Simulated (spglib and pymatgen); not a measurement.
## Y3(SiNi3)2: one structure

```
Y3(SiNi3)2
1.0
   -4.38990     4.38990     4.38990
    4.38990    -4.38990     4.38990
    4.38990     4.38990    -4.38990
Y Si Ni
6 4 12
Cartesian
  2.50663   0.00000   0.00000
  6.27316   0.00000   0.00000
  0.00000   2.50663   0.00000
  0.00000   6.27316   0.00000
  0.00000   0.00000   2.50663
  0.00000   0.00000   6.27316
  2.19495   2.19495   2.19495
 -2.19495   2.19495   2.19495
  2.19495   2.19495  -2.19495
  2.19495  -2.19495   2.19495
  0.00000   2.89874   2.89874
  4.38990   1.49116   1.49116
  1.49116   4.38990  -1.49116
 -1.49116   4.38990   1.49116
  4.38990   1.49116  -1.49116
  4.38990  -1.49116   1.49116
  2.89874   0.00000   2.89874
  1.49116   4.38990   1.49116
 -1.49116   1.49116   4.38990
  1.49116  -1.49116   4.38990
  2.89874   2.89874   0.00000
  1.49116   1.49116   4.38990
```

Task: Give the reciprocal lattice vectors (with 2π) and the volume of the Brillouin zone.

Result: rows in 1/Å:
```
0.0000  0.7156  0.7156
0.7156  0.0000  0.7156
0.7156  0.7156  0.0000
```

Zone volume 0.7330 Å⁻³.

Task: How many irreducible k-points remain of a Γ-centred 6×6×6 mesh, with time reversal?

Result: 16 of 216.

Task: Which high-symmetry points and path would a band plot use?

Result: One answer among several that fit: the path of Hinuma et al. (seekpath, lattice type cI1): Γ–H, H–N, N–Γ, Γ–P, P–H, P–N.

| point | k1 | k2 | k3 |
|---|---|---|---|
| Γ | 0.0000 | 0.0000 | 0.0000 |
| H | 0.5000 | -0.5000 | 0.5000 |
| N | 0.0000 | 0.0000 | 0.5000 |
| P | 0.2500 | 0.2500 | 0.2500 |

Coordinates from mp-1207795 of the Materials Project (computed, not measured). Worked out with spglib and pymatgen to 0.01 Å.
